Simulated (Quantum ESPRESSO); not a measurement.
Quantum ESPRESSO run on FeCo (Pm-3m, 2 atoms in the cell): self-consistent single point

Level of theory: LDA (PZ), PSlibrary ultrasoft (LDA) pseudopotentials (plane waves; Quantum ESPRESSO).

Input as run:

```fortran
&control
 calculation = 'scf'
 prefix = 'pwscf'
 outdir = './tmp'
 pseudo_dir = './'
 tprnfor = .true.
 tstress = .true.
/
&system
 ibrav = 0
 nat = 2
 ntyp = 2
 ecutwfc = 55
 ecutrho = 330
 occupations = 'smearing'
 smearing = 'fermi-dirac'
 degauss = 0.0073499
 nspin = 2
 starting_magnetization(1) = 0.500
 starting_magnetization(2) = 0.333
/
&electrons
 conv_thr = 1.0d-9
 mixing_beta = 0.3
/
ATOMIC_SPECIES
Fe    55.8450  Fe.pz-n-rrkjus_psl.1.0.0.UPF
Co    58.9332  Co.pz-n-rrkjus_psl.1.0.0.UPF
ATOMIC_POSITIONS crystal
Fe    0.000000000    0.000000000    0.000000000
Co    0.500000000    0.500000000    0.500000000
K_POINTS automatic
15 15 15  0 0 0
CELL_PARAMETERS angstrom
   2.808652000     0.000000000     0.000000000
   0.000000000     2.808652000     0.000000000
   0.000000000     0.000000000     2.808652000
```

Output, abridged:

```
     file Fe.pz-n-rrkjus_psl.1.0.0.UPF: wavefunction(s)  3D renormalized
     file Co.pz-n-rrkjus_psl.1.0.0.UPF: wavefunction(s)  3D renormalized
     Message from routine setup:
     using ibrav=0 with symmetry is DISCOURAGED, use correct ibrav instead
     G-vector sticks info
     --------------------
     sticks:   dense  smooth     PW     G-vecs:    dense   smooth      PW
     Sum         749     489    161                15203     8217    1503

     bravais-lattice index     =            0
     lattice parameter (alat)  =       5.3076  a.u.
     unit-cell volume          =     149.5169 (a.u.)^3
     number of atoms/cell      =            2
     number of atomic types    =            2
     number of electrons       =        17.00
     number of Kohn-Sham states=           13
     kinetic-energy cutoff     =      55.0000  Ry
     charge density cutoff     =     330.0000  Ry
     scf convergence threshold =      1.0E-09
     mixing beta               =       0.3000
     number of iterations used =            8  plain     mixing
     Exchange-correlation= LDA
                           (   1   1   0   0   0   0   0)

     crystal axes: (cart. coord. in units of alat)
               a(1) = (   1.000000   0.000000   0.000000 )
               a(2) = (   0.000000   1.000000   0.000000 )
               a(3) = (   0.000000   0.000000   1.000000 )

     reciprocal axes: (cart. coord. in units 2 pi/alat)
               b(1) = (  1.000000  0.000000  0.000000 )
               b(2) = (  0.000000  1.000000  0.000000 )
               b(3) = (  0.000000  0.000000  1.000000 )

     ./Fe.pz-n-rrkjus_psl.1.0.0.UPF
     Pseudo is Ultrasoft + core correction, Zval =  8.0
     Using radial grid of 1191 points,  6 beta functions with:
     Q(r) pseudized with 0 coefficients

     ./Co.pz-n-rrkjus_psl.1.0.0.UPF
     Pseudo is Ultrasoft + core correction, Zval =  9.0
     Using radial grid of 1193 points,  6 beta functions with:
     Q(r) pseudized with 0 coefficients

     atomic species   valence    mass     pseudopotential
     Fe                8.00    55.84500     Fe( 1.00)
     Co                9.00    58.93320     Co( 1.00)

     Starting magnetic structure
     atomic species   magnetization
     Fe              0.500
     Co              0.333

     48 Sym. Ops., with inversion, found

   Cartesian axes

     site n.     atom                  positions (alat units)
         1        Fe     tau(   1) = (   0.0000000   0.0000000   0.0000000  )
         2        Co     tau(   2) = (   0.5000000   0.5000000   0.5000000  )

     number of k points=   120  Fermi-Dirac smearing, width (Ry)=  0.0073

     Number of k-points >= 100: set verbosity='high' to print them.

     Dense  grid:    15203 G-vectors     FFT dimensions: (  32,  32,  32)

     Smooth grid:     8217 G-vectors     FFT dimensions: (  25,  25,  25)

     Initial potential from superposition of free atoms

     starting charge      16.9994, renormalised to      17.0000

     Self-consistent Calculation

     iteration #  1     ecut=    55.00 Ry     beta= 0.30
     Davidson diagonalization with overlap
     ethr =  1.00E-02,  avg # of iterations =  2.1

     total energy              =    -136.32513136 Ry
     estimated scf accuracy    <       1.11552598 Ry

     total magnetization       =     4.52 Bohr mag/cell
     absolute magnetization    =     4.52 Bohr mag/cell

     iteration #  2     ecut=    55.00 Ry     beta= 0.30
     Davidson diagonalization with overlap
     ethr =  6.56E-03,  avg # of iterations =  2.0

     total energy              =    -136.12632092 Ry
     estimated scf accuracy    <      14.38972572 Ry

     total magnetization       =     2.84 Bohr mag/cell
     absolute magnetization    =     2.84 Bohr mag/cell

     iteration #  3     ecut=    55.00 Ry     beta= 0.30
     Davidson diagonalization with overlap
     ethr =  6.56E-03,  avg # of iterations =  1.9

     total energy              =    -136.79229062 Ry
     estimated scf accuracy    <       0.03786818 Ry

     total magnetization       =     4.57 Bohr mag/cell
     absolute magnetization    =     4.57 Bohr mag/cell

   [... 12 blocks of this kind left out ...]

     iteration # 16     ecut=    55.00 Ry     beta= 0.30
     Davidson diagonalization with overlap
     ethr =  2.13E-11,  avg # of iterations =  1.3

     total energy              =    -136.82317345 Ry
     estimated scf accuracy    <          4.8E-09 Ry

     total magnetization       =     4.36 Bohr mag/cell
     absolute magnetization    =     4.51 Bohr mag/cell

     iteration # 17     ecut=    55.00 Ry     beta= 0.30
     Davidson diagonalization with overlap
     ethr =  2.13E-11,  avg # of iterations =  2.0

     Magnetic moment per site  (integrated on atomic sphere of radius R)
     atom   1 (R=0.357)  charge=  6.3784  magn=  2.6210
     atom   2 (R=0.357)  charge=  7.5294  magn=  1.7783

     End of self-consistent calculation

     Number of k-points >= 100: set verbosity='high' to print the bands.

     the Fermi energy is    13.6130 ev

!    total energy              =    -136.82317345 Ry
     estimated scf accuracy    <          6.1E-11 Ry
     smearing contrib. (-TS)   =      -0.00414188 Ry
     internal energy E=F+TS    =    -136.81903157 Ry

     The total energy is F=E-TS. E is the sum of the following terms:
     one-electron contribution =       3.20806927 Ry
     hartree contribution      =      21.71976608 Ry
     xc contribution           =     -62.47627458 Ry
     ewald contribution        =     -99.27059234 Ry

     total magnetization       =     4.36 Bohr mag/cell
     absolute magnetization    =     4.51 Bohr mag/cell

     convergence has been achieved in  17 iterations

     Forces acting on atoms (cartesian axes, Ry/au):

     atom    1 type  1   force =     0.00000000    0.00000000    0.00000000
     atom    2 type  2   force =     0.00000000    0.00000000    0.00000000

     Total force =     0.000000     Total SCF correction =     0.000000

          total   stress  (Ry/bohr**3)                   (kbar)     P=     -107.77
  -0.00073263   0.00000000   0.00000000         -107.77        0.00        0.00
   0.00000000  -0.00073263   0.00000000            0.00     -107.77        0.00
   0.00000000   0.00000000  -0.00073263            0.00        0.00     -107.77

   JOB DONE.
```

The run converged in 17 iterations.

The starting cell comes from a database of computed structures (which also holds hypothetical and non-ambient phases and stackings), without a prior relaxation at this level. Its lattice was rescaled by a random factor within 2.5 % of one. The magnetic order is the one reached from the typed start; others were not searched systematically. With a pressure of about -11 GPa the cell is away from its equilibrium volume at this level.

Cost on one core of a shared machine: roughly 70 s.
